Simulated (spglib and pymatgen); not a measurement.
**CsMnCl₃: a form to analyse**

A powder of CsMnCl3 is trigonal.

Simulated powder pattern, Cu Kα, λ = 1.54184 Å (kinematic, ideal powder, no thermal factors, no anomalous dispersion; the 18 strongest lines at most, above 1 %, up to 2θ = 90°):

```tsv
2θ (°)	I/Imax (%)
19.09	26
21.45	62
24.36	100
29.34	31
29.66	15
31.14	78
32.68	98
35.71	14
36.52	16
38.75	30
41.18	19
42.87	22
43.70	21
49.92	49
52.14	22
55.19	16
58.96	22
82.48	20
```

**Question.** What lattice and cell parameters give these lines?

**Answer.** Centring R, a = b = 7.3072 Å, c = 27.3984 Å, α = β = 90.00°, γ = 120.00°. Lines: 19.09° (1 0 -1 4), 21.45° (0 1 -1 5), 24.36° (1 1 -2 0), 29.34° (0009), 29.66° (0 1 -1 8), 31.14° (0 2 -2 4), 32.68° (2 0 -2 5), 35.71° (1 0 -1 10), 36.52° (0 2 -2 7), 38.75° (2 0 -2 8), 41.18° (1 2 -3 5), 42.87° (3 0 -3 0), 43.70° (0 2 -2 10), 49.92° (2 2 -4 0), 52.14° (0 2 -2 13), 55.19° (2 0 -2 14), 58.96° (2 2 -4 9), 82.48° (2 2 -4 18). The structure behind the pattern has space group R-3m, hexagonal axes (No. 166); the lines alone need not fix it.

Structure: Materials Project mp-23336, relaxed with DFT. (spglib and pymatgen; tolerance 0.01 Å.)
